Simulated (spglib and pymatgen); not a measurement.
Input:

```cif
data_Cl6Cs2ScTl
_chemical_formula_sum 'Cs2 Sc1 Tl1 Cl6'
_space_group_name_H-M_alt 'P 1'
_space_group_IT_number 1
_cell_length_a 7.92370
_cell_length_b 7.92370
_cell_length_c 7.92370
_cell_angle_alpha 60.000
_cell_angle_beta 60.000
_cell_angle_gamma 60.000
loop_
_space_group_symop_operation_xyz
  'x, y, z'
loop_
_atom_site_label
_atom_site_type_symbol
_atom_site_fract_x
_atom_site_fract_y
_atom_site_fract_z
_atom_site_occupancy
Cs1 Cs 0.75000 0.75000 0.75000 1
Cs2 Cs 0.25000 0.25000 0.25000 1
Sc1 Sc 0.00000 0.00000 0.00000 1
Tl1 Tl 0.50000 0.50000 0.50000 1
Cl1 Cl 0.77638 0.22362 0.22362 1
Cl2 Cl 0.22362 0.77638 0.77638 1
Cl3 Cl 0.22362 0.77638 0.22362 1
Cl4 Cl 0.77638 0.22362 0.77638 1
Cl5 Cl 0.22362 0.22362 0.77638 1
Cl6 Cl 0.77638 0.77638 0.22362 1
```

Q: Reduce this cell to its standard setting and name the space group.

A: Cubic, point group m-3m, Pearson symbol cF40; the primitive cell holds 10 atoms. Sites, in one of the equivalent choices of origin:

Space group Fm-3m (No. 225); a = b = c = 11.2058 Å, α = β = γ = 90.00°

```csv
atom,site,symmetry,x,y,z
Cs,8c,-43m,0.2500,0.2500,0.2500
Sc,4a,m-3m,0.0000,0.0000,0.0000
Tl,4b,m-3m,0.5000,0.5000,0.5000
Cl,24e,4m.m,0.0000,0.0000,0.2236
```

Structure: Materials Project mp-1112000, relaxed with DFT. By spglib and pymatgen, symprec 0.01 Å.
